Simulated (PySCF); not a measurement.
Gas-phase reaction: 4 GeHCl3 → 3 GeCl4 + GeH4

Method: PySCF energies plus ideal-gas RRHO corrections (1 bar). † marks an energy on the PBE0/def2-TZVP geometry and frequencies. CCSD(T) freezes the core. All species are closed-shell singlets. Ge: all electrons, no relativistic terms. CCSD(T) isn't extrapolated to the basis-set limit.

PBE0/def2-QZVP† gives ΔH°(298 K) = 31 kJ.

Task: What do CCSD(T)/def2-TZVPP†, PBE/def2-TZVP†, ωB97M-V/def2-TZVP† give?

Result: CCSD(T)/def2-TZVPP†: 19 kJ; PBE/def2-TZVP†: 27 kJ; ωB97M-V/def2-TZVP†: 22 kJ. For scale, ΔH°(298 K) is 31 kJ at this level, 22 kJ at ωB97M-V/def2-TZVP†, and runs from 6 to 64 kJ over the 20 levels computed.
